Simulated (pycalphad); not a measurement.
Source of the numbers: pycalphad with the COST 507 light-alloy database (1999); pressure 1 atm. No gas phase is included, though pure Mn would boil below 2400 K. The database dates from 1999; later assessments differ in places, in temperatures and in the compounds included. Kinetics are ignored, which matters at the lower temperatures.

Molar enthalpy of Cr-43.2Mn (at.%) in equilibrium (SER reference):

| T (K) | H (kJ/mol) | phases |
|---|---|---|
| 2400 | 100.59 | LIQUID |
| 2300 | 95.68 | LIQUID |
| 2200 | 90.77 | LIQUID |
| 2100 | 85.87 | LIQUID |
| 2000 | 81.01 | LIQUID |
| 1950 | 78.61 | LIQUID |
| 1900 | 74.94 | LIQUID + BCC_A2 |
| 1800 | 56.84 | BCC_A2 + LIQUID |
| 1750 | 48.52 | BCC_A2 |
| 1700 | 46.17 | BCC_A2 |
| 1600 | 41.59 | BCC_A2 |
| 1500 | 37.18 | BCC_A2 |
| 1400 | 32.96 | BCC_A2 |
| 1300 | 28.92 | BCC_A2 |
| 1200 | 25.06 | BCC_A2 |
| 1100 | 21.21 | BCC_A2 + CR3MN5 |
| 1000 | 15.97 | BCC_A2 + CR3MN5 |
| 900 | 11.92 | BCC_A2 + CR3MN5 |
| 800 | 8.32 | BCC_A2 + CR3MN5 |
| 700 | 4.97 | BCC_A2 + CR3MN5 |
| 600 | 1.81 | CR3MN5 + BCC_A2 |
| 500 | -1.16 | CR3MN5 + BCC_A2 |

Cooling from 1950 K to 1750 K, across the freezing range, releases 30.1 kJ/mol, or 565 J/g. The slope is 48 J/(mol K) in the liquid and 47 J/(mol K) just below the solidus, where it includes any heat of precipitation. Liquidus 1908 K, solidus 1752 K. Changes were sought between steps of 50 K, so a narrower field can be missed.

Database names, with the compositions (at.%) that they take in these runs: CR3MN5: Mn 62 Cr 38. BCC_A2 is bcc.
